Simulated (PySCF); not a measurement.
Gas-phase reaction: BOF + BF₃ ⇌ 2 BF₂ + O

Method: PySCF energies (xtb for GFN2) plus ideal-gas RRHO corrections (1 bar). The comparison is the NASA 1993 polynomial table, which mixes measured and estimated data. After a fit of one offset per element over all species, the range-separated, M06-2X, PBE0/def2-QZVP and CCSD(T)/def2-TZVPP enthalpies, where run, lie to one side of the table for BOF (+19 kJ/mol), BF₂ (+92 kJ/mol): a fault of the table's entry, another state or a shared error of the levels is possible; this was not checked at source. † marks an energy on the PBE0/def2-TZVP geometry and frequencies; other levels use their own. MP2 and CCSD(T) freeze the core. Open shells (unrestricted): BF₂ (multiplicity 2), O (multiplicity 3, electronic degeneracy 9); the rest are closed-shell singlets. GFN2 has no spin-polarisation term. Spin-orbit splitting is ignored; it lowers the true energy and changes the entropy of O. B3LYP is the form with VWN-RPA correlation. For this reaction the table lies outside the span of B3LYP, CCSD(T), M06-2X, MP2, PBE0, r2SCAN, ωB97M-V, ωB97X-V in their largest bases here; which side is off was not settled. MP2 isn't extrapolated to the basis-set limit; its ΔH°(298 K) is 978.7 kJ in def2-SVP and 985.4 kJ in def2-TZVPP. CCSD(T) isn't extrapolated to the basis-set limit; its ΔH°(298 K) is 940.9 kJ in def2-SVP and 942.7 kJ in def2-TZVPP. The harmonic model lacks anharmonicity and excited electronic states, which grow with temperature; levels with a mode under 35 cm⁻¹ are left out. The table's entry may be an old estimate for BOF, BF₂ (not checked at source).

log10 K (1 bar standard state):

```tsv
T (K)	table	B3LYP/def2-TZVP†	CCSD(T)/def2-SVP†	GFN2-xTB	M06-2X/def2-TZVP†	MP2/def2-TZVPP†
600	-61.0	-72.6	-72.7	-113.2	-73.5	-76.6
800	-43.3	-52.1	-52.2	-82.6	-52.8	-55.1
1400	-20.7	-25.8	-25.9	-43.3	-26.2	-27.5
1800	-14.0	-18.1	-18.1	-31.7	-18.4	-19.4
2000	-11.7	-15.3	-15.4	-27.7	-15.6	-16.5
```
Ten kJ in ΔG° is worth 0.87 decades in K at 600 K and 0.26 at 2000 K.
